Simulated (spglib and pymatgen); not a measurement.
**KCrF₃: a form to analyse**

```cif
data_Cr4F12K4
_chemical_formula_sum 'K4 Cr4 F12'
_space_group_name_H-M_alt 'I4/m'
_space_group_IT_number 87
_space_group_name_Hall '-I 4'
_cell_length_a 5.82260
_cell_length_b 5.82260
_cell_length_c 8.49120
_cell_angle_alpha 90.000
_cell_angle_beta 90.000
_cell_angle_gamma 90.000
loop_
_atom_site_label
_atom_site_type_symbol
_atom_site_symmetry_multiplicity
_atom_site_Wyckoff_symbol
_atom_site_fract_x
_atom_site_fract_y
_atom_site_fract_z
_atom_site_occupancy
K1 K 4 d 0.00000 0.50000 0.25000 1
Cr1 Cr 2 b 0.00000 0.00000 0.50000 1
Cr2 Cr 2 a 0.00000 0.00000 0.00000 1
F1 F 4 e 0.00000 0.00000 0.23165 1
F2 F 8 h 0.26576 0.24963 0.00000 1
```

**Question.** Compute the powder pattern for Cu Kα radiation (λ = 1.54184 Å).

**Answer.** Simulated powder pattern, Cu Kα, λ = 1.54184 Å (kinematic, ideal powder, no thermal factors, no anomalous dispersion; the 30 strongest lines at most, above 1 %, up to 2θ = 90°):

```
2θ (°)  I/Imax (%)          hkl
------  ----------  -----------
20.92           13        (002)
21.58           23        (110)
30.24          100        (112)
30.71           48        (200)
37.46           19        (202)
42.59           36        (004)
43.99           67        (220)
48.23          4.2        (114)
49.19          4.4        (222)
49.50          4.3  (130)+(310)
53.42           17        (204)
54.31           34  (132)+(312)
62.89           37        (224)
63.96           17        (400)
67.32          2.5  (134)+(314)
68.09          1.3        (402)
70.34          7.9        (116)
72.36          6.6        (332)
72.61          6.7  (420)+(240)
74.56          1.0        (206)
76.53          2.1  (242)+(422)
79.91           16        (404)
86.80          8.9  (136)+(316)
87.99          7.9  (424)+(244)
88.71          7.8  (512)+(152)
```

The structure is the DFT-relaxed one (GGA, GGA+U or r2SCAN) of Materials Project entry mp-560547. (spglib and pymatgen; tolerance 0.01 Å.)
